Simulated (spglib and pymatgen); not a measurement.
ErGaPt in Pnma

Space group Pnma (No. 62); a = 6.8398 Å, b = 4.3868 Å, c = 7.5805 Å, α = 90.00°, β = 90.00°, γ = 90.00°

```tsv
atom	site	symmetry	x	y	z
Er	4c	.m.	0.0135	0.7500	0.3005
Ga	4c	.m.	0.3259	0.2500	0.4238
Pt	4c	.m.	0.2232	0.2500	0.0968
```

In the conventional cell, repeated periodically, the Ga atom at (0.3259, 0.2500, 0.4238) of the first cell is replaced by Sc; no atom relaxes.

Problem. Which space group has the crystal after this change?

Solution. Monoclinic, point group m (order 2, from 8), Pearson symbol mP12. (No energy is implied.) Sites in one of the equivalent settings:

Space group Pm (No. 6); a = 6.8398 Å, b = 4.3868 Å, c = 7.5805 Å, α = 90.00°, β = 90.00°, γ = 90.00°

```csv
atom,site,symmetry,x,y,z
Er,1a,m,0.9865,0.0000,0.6995
Er,1b,m,0.0135,0.5000,0.3005
Er,1b,m,0.5135,0.5000,0.1995
Er,1a,m,0.4865,0.0000,0.8005
Sc,1a,m,0.3259,0.0000,0.4238
Ga,1b,m,0.6741,0.5000,0.5762
Ga,1b,m,0.1741,0.5000,0.9238
Ga,1a,m,0.8259,0.0000,0.0762
Pt,1a,m,0.2232,0.0000,0.0968
Pt,1b,m,0.7768,0.5000,0.9032
Pt,1b,m,0.2768,0.5000,0.5968
Pt,1a,m,0.7232,0.0000,0.4032
```

Structure: Materials Project mp-1102669, relaxed with DFT. By spglib and pymatgen, symprec 0.01 Å.
